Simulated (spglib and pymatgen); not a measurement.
Simulated powder pattern, Cu Kα, λ = 1.54184 Å (kinematic, ideal powder, no thermal factors, no anomalous dispersion; the 14 strongest lines at most, above 1 %, up to 2θ = 90°):

| 2θ (°) | I/Imax (%) |
|---|---|
| 23.68 | 77 |
| 24.09 | 100 |
| 24.22 | 90 |
| 30.24 | 60 |
| 30.55 | 46 |
| 31.53 | 57 |
| 32.65 | 39 |
| 38.57 | 33 |
| 39.65 | 16 |
| 39.97 | 24 |
| 45.10 | 36 |
| 45.31 | 49 |
| 46.02 | 36 |
| 50.37 | 15 |

Question: Which structure gives this pattern?
A. TlCuO2, P2₁/m (No. 11), a = 5.6751 Å, b = 5.4856 Å, c = 5.8599 Å, α = γ = 90.00°, β = 118.33°
B. CsTlO2, P6₃/mmc (No. 194), a = b = 3.5572 Å, c = 13.3865 Å, α = β = 90.00°, γ = 120.00°
C. TlAuO2, R-3m, hexagonal axes (No. 166), a = b = 3.4742 Å, c = 18.7756 Å, α = β = 90.00°, γ = 120.00°
D. CuPtO2, Pmmm (No. 47), a = 2.9842 Å, b = 3.1418 Å, c = 5.3049 Å, α = β = γ = 90.00°

Answer: A, TlCuO2, P2₁/m (No. 11), a = 5.6751 Å, b = 5.4856 Å, c = 5.8599 Å, α = γ = 90.00°, β = 118.33°

Other candidates: CsTlO2, DFT-relaxed, Materials Project mp-1178388; CuPtO2, DFT-relaxed, Materials Project mp-996954; TlAuO2, DFT-relaxed, Materials Project mp-996981.

Coordinates from mp-997042 of the Materials Project (computed, not measured). Analysis: spglib and pymatgen, 0.01 Å.
